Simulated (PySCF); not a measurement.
Gas-phase reaction: 2 GeO + 4 C3H8 = Ge(CH3)4 + GeO2 + 4 C2H5

Method: PySCF energies (xtb for GFN2) plus ideal-gas RRHO corrections (1 bar). † marks an energy on the PBE0/def2-TZVP geometry and frequencies; other levels use their own. CCSD(T) freezes the core. 6-31G* has spherical d functions here. Open shells (unrestricted): C2H5 (multiplicity 2); the rest are closed-shell singlets. GFN2 has no spin-polarisation term. Ge: all electrons, no relativistic terms. GeO2: computed as isolated molecules; such fragments, hydroxides, amides, oligomers or adducts are transient or little studied in the gas. CCSD(T) isn't extrapolated to the basis-set limit. Warning, large T1 diagnostic: GeO, GeO2 (CCSD(T)/def2-SVP†).

GFN2-xTB gives ΔH°(298 K) = 1276 kJ.

What do ωB97M-V/def2-TZVP†, CCSD(T)/def2-SVP†, HF/6-31G* give?

ωB97M-V/def2-TZVP†: 770 kJ; CCSD(T)/def2-SVP†: 823 kJ; HF/6-31G*: 600 kJ. For scale, ΔH°(298 K) is 1276 kJ at this level, 770 kJ at ωB97M-V/def2-TZVP†, and runs from 540 to 1276 kJ over the 18 levels computed († marks an energy on the PBE0/def2-TZVP geometry).
